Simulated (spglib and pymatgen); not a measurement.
```yaml
crystal:
  lattice:
    - [9.26497, 0.00000, 0.00000]
    - [-4.63248, 8.02370, 0.00000]
    - [0.00000, 0.00000, 7.24077]
  atoms:
    - { symbol: Li, position: [0.33373, 0.16686, 0.71155] }
    - { symbol: Li, position: [0.16686, 0.33373, 0.21155] }
    - { symbol: Li, position: [0.83313, 0.16686, 0.71155] }
    - { symbol: Li, position: [0.66627, 0.83313, 0.21155] }
    - { symbol: Li, position: [0.83313, 0.66627, 0.71155] }
    - { symbol: Li, position: [0.16686, 0.83313, 0.21155] }
    - { symbol: Li, position: [0.33333, 0.66667, 0.82593] }
    - { symbol: Li, position: [0.66667, 0.33333, 0.32593] }
    - { symbol: Er, position: [0.00000, 0.00000, 0.50097] }
    - { symbol: Er, position: [0.00000, 0.00000, 0.00097] }
    - { symbol: Er, position: [0.02304, 0.51152, 0.50625] }
    - { symbol: Er, position: [0.51152, 0.02304, 0.00625] }
    - { symbol: Er, position: [0.48848, 0.51152, 0.50625] }
    - { symbol: Er, position: [0.97696, 0.48848, 0.00625] }
    - { symbol: Er, position: [0.48848, 0.97696, 0.50625] }
    - { symbol: Er, position: [0.51152, 0.48848, 0.00625] }
    - { symbol: Sn, position: [0.66667, 0.33333, 0.74011] }
    - { symbol: Sn, position: [0.33333, 0.66667, 0.24011] }
    - { symbol: Sn, position: [0.66670, 0.83335, 0.76952] }
    - { symbol: Sn, position: [0.83335, 0.66670, 0.26952] }
    - { symbol: Sn, position: [0.16665, 0.83335, 0.76952] }
    - { symbol: Sn, position: [0.33330, 0.16665, 0.26952] }
    - { symbol: Sn, position: [0.16665, 0.33330, 0.76952] }
    - { symbol: Sn, position: [0.83335, 0.16665, 0.26952] }
```

Determine the space group and list the independent atoms.

Hexagonal, point group 6mm, Pearson symbol hP24; the primitive cell holds 24 atoms. Sites, in one of the equivalent choices of origin:

Space group P6₃mc (No. 186); a = b = 9.265 Å, c = 7.241 Å, α = β = 90.00°, γ = 120.00°

```json
[
 {"atom": "Li", "site": "6c", "symmetry": ".m.", "x": "0.1669", "y": "0.3337", "z": "0.2116"},
 {"atom": "Li", "site": "2b", "symmetry": "3m.", "x": "0.6667", "y": "0.3333", "z": "0.3259"},
 {"atom": "Er", "site": "2a", "symmetry": "3m.", "x": "0.0000", "y": "0.0000", "z": "0.0010"},
 {"atom": "Er", "site": "6c", "symmetry": ".m.", "x": "0.5115", "y": "0.0230", "z": "0.0063"},
 {"atom": "Sn", "site": "2b", "symmetry": "3m.", "x": "0.3333", "y": "0.6667", "z": "0.2401"},
 {"atom": "Sn", "site": "6c", "symmetry": ".m.", "x": "0.3333", "y": "0.1666", "z": "0.2695"}
]
```

Structure: Materials Project mp-984635, relaxed with DFT. Analysis: spglib and pymatgen, 0.01 Å.
